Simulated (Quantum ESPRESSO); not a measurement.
# ZnS/Si(110) interfaces: a series in the in-plane cubic lattice constant, part 2 of 11

Aim: how the results for ZnS/Si(110) interfaces change with the in-plane cubic lattice constant.

Quantum ESPRESSO 7.5; plane-wave DFT, LDA, GBRV ultrasoft pseudopotentials.

So far. Step 2 (Relaxing cell and ions, 5.312 Å):  The last row is no step: it is a fresh SCF in the final cell with a new plane-wave basis, +3 meV from the row before.

### Step 3. SCF with pw.x, 5.312 Å

A bulk run at that cell gives the reference energy and levels.

The input, m0.first.bulk.in:

```
&control
  prefix = 'm0.first.bulk'
  outdir = './out'
  pseudo_dir = './pseudo'
  calculation = 'scf'
  tprnfor = .true.
/
&system
  ibrav = 0
  nat = 4
  ntyp = 2
  ecutwfc = 40
  ecutrho = 200
  occupations = 'smearing'
  smearing = 'fd'
  degauss = 0.002
  nbnd = 30
/
&electrons
  conv_thr = 1e-09
  mixing_beta = 0.4
  electron_maxstep = 120
/
ATOMIC_SPECIES
  Zn  65.3800  zn_lda_v1.uspp.F.UPF
  S   32.0600  s_lda_v1.4.uspp.F.UPF
CELL_PARAMETERS angstrom
  5.31200000000000 0.00000000000000 0.00000000000000
  0.00000000000000 3.75615122200000 0.00000000000000
  0.00000000000000 0.00000000000000 3.73901592000000
ATOMIC_POSITIONS crystal
  Zn  0.000389699500 0.000000000000 0.000000000000
  S   0.249610291500 0.500000000000 0.000000000000
  Zn  0.500389703300 0.500000000000 0.500000000000
  S   0.749610305800 0.000000000000 0.500000000000
K_POINTS automatic
  6 8 8 0 0 0
```

Started as:

```bash
> OMP_NUM_THREADS=1 mpirun -n 4 pw.x -nk 4 -in m0.first.bulk.in > m0.first.bulk.out
```

Output:

```text
[banner, memory and clock lines left out]
Program PWSCF v.7.5 starts
[citation notice left out]

[...]
Message from routine setup:
[...]
bravais-lattice index     =            0
     lattice parameter (alat)  =      10.0382  a.u.
     unit-cell volume          =     503.4485 (a.u.)^3
     number of atoms/cell      =            4
     number of atomic types    =            2
     number of electrons       =        52.00
     number of Kohn-Sham states=           30
     kinetic-energy cutoff     =      40.0000  Ry
     charge density cutoff     =     200.0000  Ry
     scf convergence threshold =      1.0E-09
     mixing beta               =       0.4000
     number of iterations used =            8  plain     mixing
     Exchange-correlation=  SLA  PZ   NOGX NOGC
                           (   1   1   0   0   0   0   0)

[...]
PseudoPot. # 1 for Zn read from file:
     ./pseudo/zn_lda_v1.uspp.F.UPF
     Pseudo is Ultrasoft, Zval = 20.0
     Generated by new atomic code, or converted to UPF format
     Using radial grid of  943 points,  6 beta functions with:
                l(1) =   0
                l(2) =   0
                l(3) =   1
                l(4) =   1
                l(5) =   2
                l(6) =   2
     Q(r) pseudized with  8 coefficients,  rinner =    1.100   1.100   1.100
                                                       1.100   1.100

     PseudoPot. # 2 for S  read from file:
     ./pseudo/s_lda_v1.4.uspp.F.UPF
     Pseudo is Ultrasoft + core correction, Zval =  6.0
     Generated by new atomic code, or converted to UPF format
     Using radial grid of  907 points,  6 beta functions with:
                l(1) =   0
                l(2) =   0
                l(3) =   1
                l(4) =   1
                l(5) =   2
                l(6) =   2
     Q(r) pseudized with  8 coefficients,  rinner =    1.300   1.300   1.300
                                                       1.300   1.300

     atomic species   valence    mass     pseudopotential
     Zn               20.00    65.38000     Zn( 1.00)
     S                 6.00    32.06000     S ( 1.00)

      4 Sym. Ops. (no inversion) found

[...]
number of k points=   100  Fermi-Dirac smearing, width (Ry)=  0.0020

     Number of k-points >= 100: set verbosity='high' to print them.

     Dense  grid:    24077 G-vectors     FFT dimensions: (  45,  32,  32)

     Smooth grid:    17221 G-vectors     FFT dimensions: (  45,  30,  30)

     Initial potential from superposition of free atoms

     starting charge      51.9997, renormalised to      52.0000
     Starting wfcs are   34 randomized atomic wfcs

     per-process dynamical memory:    48.7 Mb

     Self-consistent Calculation

     iteration #  1     ecut=    40.00 Ry     beta= 0.40
     Davidson diagonalization with overlap
     ethr =  1.00E-02,  avg # of iterations =  3.9

     Threshold (ethr) on eigenvalues was too large:
     Diagonalizing with lowered threshold

     Davidson diagonalization with overlap
     ethr =  3.74E-04,  avg # of iterations =  2.1

     total energy              =    -970.85979601 Ry
     estimated scf accuracy    <       0.19757770 Ry

     iteration #  2     ecut=    40.00 Ry     beta= 0.40
[...]
total energy              =    -970.89941136 Ry
     estimated scf accuracy    <       0.02471422 Ry

     iteration #  3     ecut=    40.00 Ry     beta= 0.40
[...]
total energy              =    -970.90160765 Ry
     estimated scf accuracy    <       0.00389818 Ry

     iteration #  4     ecut=    40.00 Ry     beta= 0.40
[...]
total energy              =    -970.90158347 Ry
     estimated scf accuracy    <       0.00072021 Ry

     iteration #  5     ecut=    40.00 Ry     beta= 0.40
[...]
total energy              =    -970.90165333 Ry
     estimated scf accuracy    <       0.00007093 Ry

     iteration #  6     ecut=    40.00 Ry     beta= 0.40
[...]
total energy              =    -970.90165604 Ry
     estimated scf accuracy    <       0.00001140 Ry

     iteration #  7     ecut=    40.00 Ry     beta= 0.40
[...]
total energy              =    -970.90166095 Ry
     estimated scf accuracy    <       0.00002182 Ry

     iteration #  8     ecut=    40.00 Ry     beta= 0.40
[...]
total energy              =    -970.90166416 Ry
     estimated scf accuracy    <       0.00000041 Ry

     iteration #  9     ecut=    40.00 Ry     beta= 0.40
[...]
total energy              =    -970.90166440 Ry
     estimated scf accuracy    <       0.00000023 Ry

     iteration # 10     ecut=    40.00 Ry     beta= 0.40
[...]
End of self-consistent calculation

     Number of k-points >= 100: set verbosity='high' to print the bands.

     the Fermi energy is     8.2134 ev

!    total energy              =    -970.90166445 Ry
     estimated scf accuracy    <          6.5E-10 Ry
     smearing contrib. (-TS)   =      -0.00000000 Ry
     internal energy E=F+TS    =    -970.90166445 Ry

     The total energy is F=E-TS. E is the sum of the following terms:
     one-electron contribution =    -895.47087169 Ry
     hartree contribution      =     461.91108536 Ry
     xc contribution           =    -100.05174275 Ry
     ewald contribution        =    -437.29013536 Ry

     convergence has been achieved in  10 iterations

     Forces acting on atoms (cartesian axes, Ry/au):

     atom    1 type  1   force =     0.00011530    0.00000000    0.00000000
     atom    2 type  2   force =    -0.00011389    0.00000000    0.00000000
     atom    3 type  1   force =     0.00011607    0.00000000    0.00000000
     atom    4 type  2   force =    -0.00011748    0.00000000    0.00000000

     Total force =     0.000231     Total SCF correction =     0.000006

[...]
```

Wall time 33 s (4 MPI ranks of Arm Neoverse V1, shared host); peak memory 0.39 GiB; 2.2 min of CPU time.

Numbers from this step:

```
free energy                          : -13209.7901 eV
Fermi energy                         : 8.213 eV
valence top, on the run's zero       : 7.298 eV
conduction bottom, on the run's zero : 9.380 eV
gap by band count                    : 2.082 eV
```

### Step 4. Electrostatic potential, 5.312 Å

plot_num = 11 writes the bare and Hartree potential, from which vacuum levels or, in a crystal, the mean potential are read.

The input, m0.first.bulk.pot.in:

```
&inputpp
  prefix = 'm0.first.bulk'
  outdir = './out'
  filplot = 'm0.first.bulk.pot.dat'
  plot_num = 11
/
```

Started as:

```bash
> OMP_NUM_THREADS=1 mpirun -n 4 pp.x -in m0.first.bulk.pot.in > m0.first.bulk.pot.out
```

Output:

```text
[banner, memory and clock lines left out]
Program POST-PROC v.7.5 starts

          URL

     ./out/m0.first.bulk.save/

     IMPORTANT: XC functional enforced from input :
     Exchange-correlation= PZ
                           (   1   1   0   0   0   0   0)
     Any further DFT definition will be discarded
     Please, verify this is what you really want

     Calling punch_plot, plot_num =  11
     Writing data to file  m0.first.bulk.pot.dat
     Message from routine chdens:
     namelist plot not found or invalid, exiting
```

The job ended after 0.86 s (4 MPI ranks; peak memory 0.09 GiB).

Electrostatic potential energy of an electron; zero at the highest filled level of the SCF mesh. Potential energy, planar mean against z:

z (Å), potential energy, planar mean (eV) and a bar from the least value:
```
     0.00      -8.62 
     0.12      -8.23 #
     0.23      -7.13 #####
     0.35      -5.47 ##########
     0.47      -3.49 ################
     0.58      -1.55 ######################
     0.70      -0.02 ##########################
     0.82       0.89 #############################
     1.05       0.89 #############################
     1.17      -0.02 ##########################
     1.29      -1.55 ######################
     1.40      -3.49 ################
     1.52      -5.47 ##########
     1.64      -7.13 #####
     1.75      -8.23 #
     1.87      -8.62 
     1.99      -8.23 #
     2.10      -7.13 #####
     2.22      -5.47 ##########
     2.34      -3.49 ################
     2.45      -1.55 ######################
     2.57      -0.02 ##########################
     2.80       1.19 ##############################
     2.92       0.89 #############################
     3.04      -0.02 ##########################
     3.15      -1.55 ######################
     3.27      -3.49 ################
     3.39      -5.47 ##########
     3.51      -7.13 #####
     3.62      -8.23 #
```

[end of part 2 of 11]

[Logs are printed without paths, hosts, clocks, repeated set-up lines and the standing remarks that a program may print on its own settings, such as how far it seeks lower states.]

[Hosts, paths, dates, database ids (printed as entryN), source tags and the programs' standing remarks are cut or masked in the printed files.]

[Maps of the electrostatic potential energy from the unnamed code leave out the sawtooth potential of an applied field or a dipole correction, so their vacuum need not be flat; planar profiles and work functions include it.]
